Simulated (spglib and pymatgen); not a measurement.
The cell below is in an arbitrary setting: basis, origin, orientation and order of atoms are not standard.

```cif
data_C8N8Pt2Zn2
_chemical_formula_sum 'C8 N8 Pt2 Zn2'
_space_group_name_H-M_alt 'P 1'
_space_group_IT_number 1
_cell_length_a 13.35933
_cell_length_b 14.44338
_cell_length_c 15.45156
_cell_angle_alpha 159.188
_cell_angle_beta 30.164
_cell_angle_gamma 157.660
loop_
_space_group_symop_operation_xyz
  'x, y, z'
loop_
_atom_site_label
_atom_site_type_symbol
_atom_site_fract_x
_atom_site_fract_y
_atom_site_fract_z
_atom_site_occupancy
C1 C 0.99194 0.08151 0.92317 1
C2 C 0.62030 0.33823 0.55153 1
C3 C 0.78796 0.08151 0.92317 1
C4 C 0.91632 0.70987 0.92317 1
C5 C 0.12030 0.70987 0.92317 1
C6 C 0.28796 0.70987 0.55153 1
C7 C 0.49194 0.70987 0.55153 1
C8 C 0.41632 0.33823 0.55153 1
N1 N 0.06473 0.70987 0.03641 1
N2 N 0.66285 0.70987 0.43829 1
N3 N 0.24541 0.11175 0.43829 1
N4 N 0.74541 0.70987 0.03641 1
N5 N 0.84353 0.30799 0.03641 1
N6 N 0.56473 0.11175 0.43829 1
N7 N 0.34353 0.70987 0.43829 1
N8 N 0.16285 0.30799 0.03641 1
Pt1 Pt 0.70413 0.70987 0.73735 1
Pt2 Pt 0.20413 0.70987 0.73735 1
Zn1 Zn 0.45413 0.70987 0.23735 1
Zn2 Zn 0.95413 0.70987 0.23735 1
```

Problem. Reduce this cell to its standard setting and name the space group.

Solution. Tetragonal, point group 4/mmm, Pearson symbol tP20; the primitive cell holds 20 atoms. Sites, in one of the equivalent choices of origin:

Space group P4₂/mcm (No. 132); a = b = 5.490 Å, c = 13.359 Å, α = β = γ = 90.00°

```csv
atom,site,symmetry,x,y,z
Zn,2d,-42m,0.5000,0.5000,0.2500
Pt,2a,m.mm,0.0000,0.0000,0.0000
C,8o,..m,0.1858,0.1858,0.1020
N,8o,..m,0.2991,0.2991,0.1597
```

The structure is the DFT-relaxed one (GGA, GGA+U or r2SCAN) of Materials Project entry mp-1189491. By spglib and pymatgen, symprec 0.01 Å.
